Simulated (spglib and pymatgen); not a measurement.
Space group P-3m1 (No. 164); a = 3.779 Å, b = 3.779 Å, c = 5.942 Å, α = 90.00°, β = 90.00°, γ = 120.00°

```json
[
 {"atom": "Sm", "site": "2d", "symmetry": "3m.", "x": "0.3333", "y": "0.6667", "z": "0.2484"},
 {"atom": "O", "site": "2d", "symmetry": "3m.", "x": "0.6667", "y": "0.3333", "z": "0.3546"},
 {"atom": "O", "site": "1a", "symmetry": "-3m.", "x": "0.0000", "y": "0.0000", "z": "0.0000"}
]
```

**Question.** Describe the stacking of atomic layers parallel to (110) and the surface mesh of an ideal cut.

**Answer.** Surface mesh 5.942 Å × 6.545 Å, angle 90.0°, area 38.89 Å². The stacking repeats (up to a lateral shift) every 1.889 Å. Layers (atoms within 0.1 Å grouped), per mesh:

```
layer  height (Å)   atoms  formal charge  gap to next (Å)
-----  ----------  ------  -------------  ---------------
1            0.00  O3 Sm2              0             1.89
```

With formal charges Sm +3, O -2: every layer is neutral, Tasker type I (non-polar).

The structure is the DFT-relaxed one (GGA, GGA+U or r2SCAN) of Materials Project entry mp-10733. Analysis: spglib and pymatgen, 0.01 Å.
